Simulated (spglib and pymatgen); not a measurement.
Simulated powder pattern, Co Kα, λ = 1.79026 Å (kinematic, ideal powder, no thermal factors, no anomalous dispersion; the 14 strongest lines at most, above 1 %, up to 2θ = 90°):

```tsv
2θ (°)	I/Imax (%)
16.55	27
36.63	57
39.62	71
40.60	100
51.17	25
52.81	12
53.60	12
54.34	27
63.00	17
67.28	32
69.32	28
75.14	16
77.88	13
87.88	13
```

**Question.** Which structure gives this pattern?
(A) CaCuAsO5, P2₁2₁2₁ (No. 19), a = 5.6934 Å, b = 7.5488 Å, c = 9.6865 Å, α = β = γ = 90.00°
(B) SrCaCuO3, Imm2 (No. 44), a = 3.4263 Å, b = 3.9205 Å, c = 12.4375 Å, α = β = γ = 90.00°
(C) Sr2Cu(OF)2, I4/mmm (No. 139), a = b = 4.0060 Å, c = 12.9585 Å, α = β = γ = 90.00°
(D) Sr3Ca(CuO3)2, Cm (No. 8), a = 13.0290 Å, b = 3.9373 Å, c = 6.9665 Å, α = γ = 90.00°, β = 105.50°

**Answer.** B, SrCaCuO3, Imm2 (No. 44), a = 3.4263 Å, b = 3.9205 Å, c = 12.4375 Å, α = β = γ = 90.00°

Other candidates: Sr2Cu(OF)2, DFT-relaxed, Materials Project mp-1025280; Sr3Ca(CuO3)2, DFT-relaxed, Materials Project mp-1218473; CaCuAsO5, DFT-relaxed, Materials Project mp-1197546.

Coordinates from mp-1218361 of the Materials Project (computed, not measured). Analysis: spglib and pymatgen, 0.01 Å.
